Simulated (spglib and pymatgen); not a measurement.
**Hf(CoSi)₂ in I4/mmm**

Space group I4/mmm (No. 139); a = 3.6974 Å, b = 3.6974 Å, c = 9.5406 Å, α = 90.00°, β = 90.00°, γ = 90.00°

| atom | site | symmetry | x | y | z |
|---|---|---|---|---|---|
| Hf | 2a | 4/mmm | 0.0000 | 0.0000 | 0.0000 |
| Co | 4d | -4m2 | 0.0000 | 0.5000 | 0.2500 |
| Si | 4e | 4mm | 0.0000 | 0.0000 | 0.3784 |

Question: What layers does a cut along (001) meet, and what is the surface unit cell?

Answer: Surface mesh 3.697 Å × 3.697 Å, angle 90.0°, area 13.67 Å². The stacking repeats (up to a lateral shift) every 4.770 Å. Layers (atoms within 0.1 Å grouped), per mesh:

```json
[
 {"layer": "1", "height (Å)": "0.00", "atoms": "Co2", "gap to next (Å)": "1.22"},
 {"layer": "2", "height (Å)": "1.22", "atoms": "Si", "gap to next (Å)": "1.16"},
 {"layer": "3", "height (Å)": "2.39", "atoms": "Hf", "gap to next (Å)": "1.16"},
 {"layer": "4", "height (Å)": "3.55", "atoms": "Si", "gap to next (Å)": "1.22"}
]
```

Coordinates from mp-571367 of the Materials Project (computed, not measured). By spglib and pymatgen, symprec 0.01 Å.
